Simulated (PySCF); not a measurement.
Gas-phase reaction: 6 CHCl2 ⇌ 3 CCl4 + C3H6 (cyclic)

Method: PySCF energies (xtb for GFN2) plus ideal-gas RRHO corrections (1 bar). † marks an energy on the PBE0/def2-TZVP geometry and frequencies; other levels use their own. MP2 freezes the core. 6-31G* has spherical d functions here. Open shells (unrestricted): CHCl2 (multiplicity 2); the rest are closed-shell singlets. GFN2 has no spin-polarisation term. CHCl2: computed as isolated molecules; such fragments, hydroxides, amides, oligomers or adducts are transient or little studied in the gas. MP2 isn't extrapolated to the basis-set limit; its ΔH°(298 K) is -849.2 kJ in def2-SVP and -846.1 kJ in def2-TZVPP. The harmonic model lacks anharmonicity and excited electronic states, which grow with temperature; levels with a mode under 35 cm⁻¹ are left out.

| level | ΔE electronic, kJ | ΔH°(298 K), kJ | ΔS°(298 K), J/K | ΔG°(2500 K), kJ |
|---|---|---|---|---|
| GFN2-xTB | -1007 | -973 | -502 | 233 |
| HF/6-31G* | -383 | -348 | -525 | 925 |
| MP2/def2-TZVPP† | -879 | -846 | -525 | 423 |
| PBE/def2-SVP | -758 | -729 | -519 | 516 |
| PBE0/def2-TZVP | -695 | -663 | -525 | 607 |
ΔH° is lowest at GFN2-xTB and highest at HF/6-31G*. No reference value is set beside these.
